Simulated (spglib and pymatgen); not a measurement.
Space group Amm2 (No. 38); a = 4.1992 Å, b = 4.6165 Å, c = 11.6071 Å, α = β = γ = 90.00°

```
atom  site  symmetry       x       y       z
----  ----  --------  ------  ------  ------
La      2a       mm2  0.0000  0.0000  0.6410
La      2b       mm2  0.5000  0.5000  0.8559
Al      2a       mm2  0.0000  0.0000  0.9340
Ge      2b       mm2  0.5000  0.5000  0.5691
```

In the conventional cell, repeated periodically, the Al atom at (0.0000, 0.0000, 0.9340) of the first cell is removed; no atom relaxes.

Which space group has the crystal after this change?

Orthorhombic, point group mm2 (order 4, from 4), Pearson symbol oP7. Sites in one of the equivalent settings:

Space group Pmm2 (No. 25); a = 4.1992 Å, b = 4.6165 Å, c = 11.6071 Å, α = 90.00°, β = 90.00°, γ = 90.00°

```
atom  site  symmetry       x       y       z
----  ----  --------  ------  ------  ------
La      1b       mm2  0.0000  0.5000  0.1410
La      1c       mm2  0.5000  0.0000  0.3559
Al      1b       mm2  0.0000  0.5000  0.4340
Ge      1c       mm2  0.5000  0.0000  0.0691
La      1a       mm2  0.0000  0.0000  0.6410
La      1d       mm2  0.5000  0.5000  0.8559
Ge      1d       mm2  0.5000  0.5000  0.5691
```

Structure: Materials Project mp-1223252, relaxed with DFT. (spglib and pymatgen; tolerance 0.01 Å.)
